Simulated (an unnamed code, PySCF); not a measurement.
Dissociation curve of SeH, doublet.

Levels: UCCSDT(Q) = CCSDT(Q) on UHF/def2-SVP, cores with 3d frozen in the unnamed code; MRCISD+Q = unnamed code with FIC MRCISD+Q on CASSCF(7,5)/def2-SVP, cores with 3d frozen; UMP2/3-21G = unrestricted MP2 (frozen core)/3-21G (PySCF 2.14.0); FCI = unnamed code with full CI/def2-SVP, cores with 3d frozen.

Energies relative to the lowest point of each curve near equilibrium, in mEh:

```json
[
 {"R / Å": "1.23", "UCCSDT(Q)": "36.4", "MRCISD+Q": "36.3", "UMP2/3-21G": "36.9"},
 {"R / Å": "1.39", "UCCSDT(Q)": "3.2", "MRCISD+Q": "3.2", "UMP2/3-21G": "4.1"},
 {"R / Å": "1.53", "UCCSDT(Q)": "1.2", "MRCISD+Q": "1.2", "UMP2/3-21G": "0.2"},
 {"R / Å": "1.64", "UCCSDT(Q)": "8.5", "MRCISD+Q": "8.5", "UMP2/3-21G": "5.3"},
 {"R / Å": "1.70", "UCCSDT(Q)": "14.3", "MRCISD+Q": "14.3", "UMP2/3-21G": "10.1"},
 {"R / Å": "1.82", "UCCSDT(Q)": "27.8", "MRCISD+Q": "27.8", "UMP2/3-21G": "23.4"},
 {"R / Å": "2.00", "UCCSDT(Q)": "49.2", "MRCISD+Q": "49.1", "UMP2/3-21G": "47.6"},
 {"R / Å": "2.20", "UCCSDT(Q)": "70.3", "MRCISD+Q": "70.1", "UMP2/3-21G": "64.6"},
 {"R / Å": "2.44", "UCCSDT(Q)": "89.2", "MRCISD+Q": "89.0", "UMP2/3-21G": "74.9"},
 {"R / Å": "2.64", "UCCSDT(Q)": "99.5", "MRCISD+Q": "99.2", "UMP2/3-21G": "79.3"},
 {"R / Å": "3.99", "UCCSDT(Q)": "113.6", "MRCISD+Q": "113.3", "UMP2/3-21G": "84.7"},
 {"R / Å": "4.39", "UCCSDT(Q)": "113.8", "MRCISD+Q": "113.6", "UMP2/3-21G": "84.9"}
]
```

**Question.** Estimate the FCI values at these points.

**Answer.** 1.23: 36.4; 1.39: 3.2; 1.53: 1.2; 1.64: 8.5; 1.70: 14.3; 1.82: 27.8; 2.00: 49.1; 2.20: 70.2; 2.44: 89.2; 2.64: 99.5; 3.99: 113.9; 4.39: 114.1 (mEh).

The scan ran from 1.16 to 5.85 Å; beyond the distances shown full CI changes its symmetry label. The unrestricted determinant behind UCCSDT(Q), UMP2/3-21G is spin-contaminated at 2.00 to 5.26 Å (<S²> up to 1.8, against 0.75 for a pure doublet).
